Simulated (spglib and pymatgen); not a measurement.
Simulated powder pattern, Cu Kα1, λ = 1.54056 Å (kinematic, ideal powder, no thermal factors, no anomalous dispersion; the 14 strongest lines at most, above 1 %, up to 2θ = 90°):

```csv
2θ (°),I/Imax (%)
27.18,15
28.88,100
29.03,40
30.96,37
33.51,90
38.82,61
49.19,37
50.45,19
56.06,20
58.49,15
64.28,20
64.36,16
66.92,24
72.44,16
```

Q: To which candidate does the pattern belong?
A. La5Sb3, P6₃/mcm (No. 193), a = b = 9.5883 Å, c = 6.6745 Å, α = β = 90.00°, γ = 120.00°
B. La2O3, P-3m1 (No. 164), a = b = 3.9308 Å, c = 6.1120 Å, α = β = 90.00°, γ = 120.00°
C. La2Sb, I4/mmm (No. 139), a = b = 4.6360 Å, c = 18.4416 Å, α = β = γ = 90.00°
D. Mg3Sb2, P-3m1 (No. 164), a = b = 4.5725 Å, c = 7.2447 Å, α = β = 90.00°, γ = 120.00°

A: C, La2Sb, I4/mmm (No. 139), a = b = 4.6360 Å, c = 18.4416 Å, α = β = γ = 90.00°

Other candidates: La5Sb3, DFT-relaxed, Materials Project mp-1106084; La2O3, DFT-relaxed, Materials Project mp-1968; Mg3Sb2, DFT-relaxed, Materials Project mp-2646.

Coordinates from mp-759 of the Materials Project (computed, not measured). (spglib and pymatgen; tolerance 0.01 Å.)
